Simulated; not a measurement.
Worked example: self-consistent single point of Cs2NaGaCl6 (P1, 10 atoms in the cell) in the unnamed code

Level of theory: PBE0, default PAW files made with PBE (plane waves; the unnamed code).

Input:

Input for the unnamed code:
```yaml
# Cs2NaGaCl6
crystal:
  lattice:
    - [0.00000000, 5.26513000, 5.26513000]
    - [5.26513000, 0.00000000, 5.26513000]
    - [5.26513000, 5.26513000, 0.00000000]
  atoms:
    - { symbol: Cs, position_ang: [7.88118355, 7.89433058, 7.90683000] }
    - { symbol: Cs, position_ang: [2.63306519, 2.62905316, 2.61858081] }
    - { symbol: Na, position_ang: [5.26178664, 5.24902397, 5.24045760] }
    - { symbol: Ga, position_ang: [0.01508460, -0.00817675, -0.00610755] }
    - { symbol: Cl, position_ang: [2.38711517, 5.29220856, 5.28701715] }
    - { symbol: Cl, position_ang: [8.12929227, 5.27482310, 5.26826802] }
    - { symbol: Cl, position_ang: [5.28510590, 2.42117530, 5.27863506] }
    - { symbol: Cl, position_ang: [5.26221312, 8.12114712, 5.28035676] }
    - { symbol: Cl, position_ang: [5.27119543, 5.27013714, 2.39813509] }
    - { symbol: Cl, position_ang: [5.26013339, 5.24245309, 8.11400760] }
basis:
  ecutwfc: 420.0
kpoints:
  mp_grid:
    grid: [2, 2, 2]
hamiltonian:
  xc: pbe0
  pseudopotentials:
    kind: paw
scf:
  occupations:
    method: fermi_dirac
    width: 0.01
output:
  forces: true
  eigenvalues: true
  stress: true
```

Output, abridged:

```
WARN output.stress: scf.convergence.dr2_threshold = 1e-7 eV (the SCF's general default) is looser than the 1e-9 eV advised for a printed stress (1e-10 eV for …
WARN output.stress: scf.exx.energy_threshold = 1e-6 eV is looser than the 1e-7 eV advised for a stress under a hybrid functional (1e-8 eV for each atom of the …
WARN dft: RAYON_NUM_THREADS=1 ignored (pool sized by the plan → 1); use --threads N
Pseudopotentials: kind: paw
Pseudopotential: Cs, paw, valence charge 9
Pseudopotential: Na, paw, valence charge 9
Pseudopotential: Ga, paw, valence charge 13
Pseudopotential: Cl, paw, valence charge 7
Crystal: 10 atoms, lattice volume = 291.916 Å³
Basis set: ecut = 420 eV, 5769 PW (Γ), exchange–correlation on 100×100×100 points (8 copies of the dense FFT grid, shifted against one another)
Bands: 51, of which v1, the nominal top of the filled ones, is band 41 counted from 1 (40 counted from 0)
Symmetry: 1 space group operations
Space group: P1 (ITA 1), of the structure as read, at distance tolerance 6.6e-5 Å
k-points: 8
PAW frozen core: Cs, regenerated for the run's functional, and the local potential with it
PAW frozen core: Na, regenerated for the run's functional, and the local potential with it
PAW frozen core: Ga, regenerated for the run's functional, and the local potential with it
PAW frozen core: Cl, regenerated for the run's functional, and the local potential with it
Initial density: superposition of atomic densities (neutral atoms: chi_scale 0, normalization atom), corrected by the library's trained network
Initial wavefunctions: pseudopotential atomic-orbital guess
Eigensolver: davidson
Functional: x = pbe(κ = 0.804, μ = 0.2195149727645171), c = pbe(β = 0.06672455060314922), warm-up for x = 0.75 pbe(κ = 0.804, μ = 0.2195149727645171) + 0.25 exact, c = pbe(β = 0.06672455060314922)
   [... inner SCF lines left out ...]
SCF 1 stopped early in 3 iterations: F = -23104.263585 eV  dr2 = 4.74e-5
Functional: x = 0.75 pbe(κ = 0.804, μ = 0.2195149727645171) + 0.25 exact, c = pbe(β = 0.06672455060314922)
Exchange kernel: α = 0.2500, full range, Wigner–Seitz truncation, v(0) = 6102.0672 eV·Å³, q-mesh 2×2×2, nearest image of the exchange supercell L = 14.89 Å, …
SCF 2 stopped early in 7 iterations: F = -23118.841157 eV  dr2 = 1.95e-6
hybrid outer 1: dexx = +2.681e-2 eV, tail = 5.38e-5 eV
Exchange kernel: α = 0.2500, full range, Wigner–Seitz truncation, v(0) = 6102.0672 eV·Å³, q-mesh 2×2×2, nearest image of the exchange supercell L = 14.89 Å, …
SCF 3 converged in 4 iterations: F = -23118.840835 eV  dr2 = 4.80e-9
hybrid outer 2: dexx = +9.736e-7 eV, tail = 3.85e-8 eV, Δε = 2.96e-3 eV (about 9.26e-5 eV left of the loop's levels), ΔF = 2.71e-3 eV/Å (tail 4.21e-4)
hybrid SCF converged: 2 outer / 11 inner (+3 warm-up), last move |dexx| = 9.74e-7 eV, tail = 3.85e-8 eV
Stability not checked (fock_operator)
Free energy (F): -23118.840835 eV
Frozen-core exchange: fock
Harris-Foulkes:  -23118.840835 eV  (|F-HF|=2.55e-9)
Internal energy: -23118.840835 eV  (E = F + TS)
E sigma→0 (E₀):  -23118.840835 eV
Fermi energy:    3.232134 eV
--- Per-component energies (eV) ---
  E_band       = -715.298803
  E_kinetic    = 1487.627448
  E_local      = -6190.116018  (includes V_loc(G=0)·N_el)
  E_nonlocal   = 778.583803
  E_hartree    = 2488.401329
  E_xc         = -846.680104
  E_vxc        = -843.600571  (∫ρ·V_xc dr)
  E_exx        = -249.426954  (= α·E_x^exact, valence–valence)
  E_paw        = -16369.436808  (= ΣΔE_a)
  E_vpaw       = -425.740424  (= ΣTr[D̂ρ^β])
  E_aug_tail   = 0.000387  (compensation charges beyond the density's cutoff)
  E_ewald      = -4216.874595
  E_core_change = -0.919319  (= ΣΔE_core)
  E_smearing   = -0.000000  (= −TS)
  E_closure    = -0.000003  (closes the sum)
  Σ components = -23118.840835   (vs F -23118.840835, Δ=0.00e0)
--- Forces (eV/Å), atoms counted from 1 ---
  atom   1  Cs     0.01582542     0.00071427    -0.01090503
  atom   2  Cs     0.00311336     0.00758264     0.02250056
  atom   3  Na     0.01861844     0.00792913     0.01299505
  atom   4  Ga    -0.14244952     0.06080591     0.00312067
  atom   5  Cl    -0.03447394    -0.05910584    -0.06299204
  atom   6  Cl     0.19069377     0.00829375    -0.01437482
  atom   7  Cl    -0.05371019    -0.19173325    -0.05555468
  atom   8  Cl     0.01592172     0.13418721    -0.02457941
  atom   9  Cl    -0.03054764    -0.00440991    -0.08314502
  atom  10  Cl     0.01697793     0.03573120     0.21291751
  max |Σ_I F_I| component: 3.06e-5 eV/Å
--- Stress (GPa, compression-positive) ---
       -0.677406      -0.067305      -0.049328
       -0.067305      -0.769934      -0.035782
       -0.049328      -0.035782      -0.743638
  P = ⅓ Tr σ = -0.7303 GPa (-7.303 kbar)
  The stress holds the Pulay correction. Without it, at fixed plane waves, as pw.x and ABINIT print it: P = -0.7427 GPa
--- Band table (eV; the first three rows and the last of 8) ---
  k-point 0: bands = ["-52.9277", "-23.1036", "-23.1023", "-23.1015", "-19.2469", "-19.2262", "-15.2781", "-15.2636", "-14.9732", "-14.9712", "-14.9696", "-14.0417", "-13.3624", "-13.3271", "-13.3057", "-12.7995", "-12.7929", "-5.2884", "-5.2874", [...]
  k-point 1: bands = ["-52.9277", "-23.1036", "-23.1023", "-23.1015", "-19.2356", "-19.2347", "-15.2795", "-15.2649", "-14.9731", "-14.9711", "-14.9696", "-13.9953", "-13.4296", "-13.3196", "-13.2854", "-12.8349", "-12.8293", "-5.1704", "-5.1669", [...]
  k-point 2: bands = ["-52.9277", "-23.1036", "-23.1023", "-23.1015", "-19.2356", "-19.2348", "-15.2795", "-15.2649", "-14.9731", "-14.9711", "-14.9696", "-13.9956", "-13.4246", "-13.3180", "-13.2925", "-12.8355", "-12.8277", "-5.1732", "-5.1683", [...]
  k-point 7: bands = ["-52.9277", "-23.1036", "-23.1023", "-23.1015", "-19.2356", "-19.2347", "-15.2796", "-15.2650", "-14.9732", "-14.9711", "-14.9695", "-13.9934", "-13.4408", "-13.3119", "-13.2821", "-12.8356", "-12.8304", "-5.1704", "-5.1688", [...]
```

The run converged, with 14 iterations in all over 3 SCF loops.

The starting cell comes from a database of computed structures (which also holds hypothetical and non-ambient phases and stackings), without a prior relaxation at this level. Its atoms were displaced at random from the sites of space group no. 225. The unnamed code's pressure includes its estimate of the finite-basis (Pulay) stress.

Cost on one core of a shared machine: roughly 2 min.
